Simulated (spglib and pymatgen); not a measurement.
An unreduced description of a crystal follows.

```
CELL_PARAMETERS angstrom
      5.57366     6.85844    -0.76390
     -3.71219    -9.04509    -5.28635
     -4.29350    -3.19303    -8.49065
ATOMIC_POSITIONS crystal
  Y  0.54856 0.61557 0.53216
  Y  0.54856 0.28711 0.18908
  Zn 0.54856 0.11240 0.04990
  Zn 0.25285 0.35992 0.15633
  Zn 0.54856 0.05072 0.66186
  Zn 0.05997 0.11240 0.04990
  Zn 0.84427 0.54276 0.56491
  Zn 0.54856 0.79028 0.67133
  Zn 0.05997 0.81309 0.15993
  Zn 0.13998 0.54276 0.56491
  Zn 0.03716 0.79028 0.67133
  Zn 0.04856 0.45134 0.86062
  Zn 0.84427 0.95134 0.86062
  Zn 0.54856 0.45134 0.36062
  Zn 0.54856 0.85196 0.05938
  Zn 0.04856 0.45134 0.36062
  Zn 0.03716 0.08959 0.56131
  Zn 0.25285 0.95134 0.86062
  Zn 0.95714 0.35992 0.15633
```

Determine the space group and list the independent atoms.

Trigonal, point group -3m, Pearson symbol hR19; the primitive cell holds 19 atoms. Sites, in one of the equivalent choices of origin:

Space group R-3m, hexagonal axes (No. 166); a = b = 8.871 Å, c = 12.946 Å, α = β = 90.00°, γ = 120.00°

| atom | site | symmetry | x | y | z |
|---|---|---|---|---|---|
| Y | 6c | 3m | 0.0000 | 0.0000 | 0.3358 |
| Zn | 18h | .m | 0.0076 | 0.5038 | 0.1535 |
| Zn | 6c | 3m | 0.0000 | 0.0000 | 0.0994 |
| Zn | 9d | .2/m | 0.5000 | 0.5000 | 0.5000 |
| Zn | 18f | .2 | 0.0000 | 0.2957 | 0.0000 |

Structure: Materials Project mp-17639, relaxed with DFT. Analysis: spglib and pymatgen, 0.01 Å.
